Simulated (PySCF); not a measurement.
Gas-phase reaction: InH + 2 NH3 ⇌ InH3 + 2 NH2

Energies from PySCF (xtb for GFN2), thermal terms from the rigid-rotor harmonic-oscillator model, ideal gas at 1 bar. † marks an energy on the PBE0/def2-TZVP geometry and frequencies; other levels use their own. Open shells (unrestricted): NH2 (multiplicity 2); the rest are closed-shell singlets. GFN2 has no spin-polarisation term. B3LYP is the form with VWN-RPA correlation. In: scalar-relativistic def2 core potential, no spin-orbit coupling. InH, InH3: computed as isolated molecules; such fragments, hydroxides, amides, oligomers or adducts are transient or little studied in the gas. The harmonic model lacks anharmonicity and excited electronic states, which grow with temperature; levels with a mode under 35 cm⁻¹ are left out.

```tsv
level	ΔE electronic, kJ	ΔH°(298 K), kJ	ΔS°(298 K), J/K	ΔG°(1800 K), kJ
B3LYP/def2-TZVP†	489	446	26	377
GFN2-xTB	706	660	25	589
PBE/def2-TZVP†	503	460	26	390
PBE0/def2-TZVP	481	437	26	368
ωB97M-V/def2-TZVP†	486	442	26	373
ωB97X-V/def2-TZVP†	472	429	26	359
```
ΔH° is lowest at ωB97X-V/def2-TZVP† and highest at GFN2-xTB. No reference value is set beside these.
